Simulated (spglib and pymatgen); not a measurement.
# ZnWF6 in R-3

Space group R-3, hexagonal axes (No. 148); a = 5.090 Å, b = 5.090 Å, c = 14.168 Å, α = 90.00°, β = 90.00°, γ = 120.00°

| atom | site | symmetry | x | y | z |
|---|---|---|---|---|---|
| Zn | 3b | -3. | 0.0000 | 0.0000 | 0.5000 |
| W | 3a | -3. | 0.0000 | 0.0000 | 0.0000 |
| F | 18f | 1 | 0.0309 | 0.3259 | 0.0837 |

What layers does a cut along (001) meet, and what is the surface unit cell?

Surface mesh 5.090 Å × 5.090 Å, angle 120.0°, area 22.44 Å². The stacking repeats (up to a lateral shift) every 4.723 Å. Layers (atoms within 0.1 Å grouped), per mesh:

| layer | height (Å) | atoms | formal charge | gap to next (Å) |
|---|---|---|---|---|
| 1 | 0.00 | W | +4 | 1.19 |
| 2 | 1.19 | F3 | -3 | 1.18 |
| 3 | 2.36 | Zn | +2 | 1.18 |
| 4 | 3.54 | F3 | -3 | 1.19 |

With formal charges Zn +2, W +4, F -1: every repeat unit of whole layers carries a dipole, Tasker type III (polar); the ideal cut needs charge compensation.

Coordinates from mp-1400616 of the Materials Project (computed, not measured). Worked out with spglib and pymatgen to 0.01 Å.
